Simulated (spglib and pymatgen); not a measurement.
The cell below is in an arbitrary setting: basis, origin, orientation and order of atoms are not standard.

```
MgNi3C
1.0
    1.91442     1.02092     3.09972
   -0.21832    -4.40240    -3.03353
    4.70257     2.37697     0.93110
C Mg Ni
1 1 3
Direct
  0.16142   0.46867   0.68731
  0.66142   0.96867   0.18731
  0.66142   0.96867   0.68731
  0.66142   0.46867   0.18731
  0.66142   0.46867   0.68731
```

Problem. Determine the space group and list the independent atoms.

Solution. Cubic, point group m-3m, Pearson symbol cP5, anti-perovskite structure; the primitive cell holds 5 atoms. Sites, in one of the equivalent choices of origin:

Space group Pm-3m (No. 221); a = b = c = 3.7836 Å, α = β = γ = 90.00°

| atom | site | symmetry | x | y | z |
|---|---|---|---|---|---|
| Mg | 1a | m-3m | 0.0000 | 0.0000 | 0.0000 |
| Ni | 3c | 4/mm.m | 0.0000 | 0.5000 | 0.5000 |
| C | 1b | m-3m | 0.5000 | 0.5000 | 0.5000 |

Coordinates from mp-10700 of the Materials Project (computed, not measured). Analysis: spglib and pymatgen, 0.01 Å.
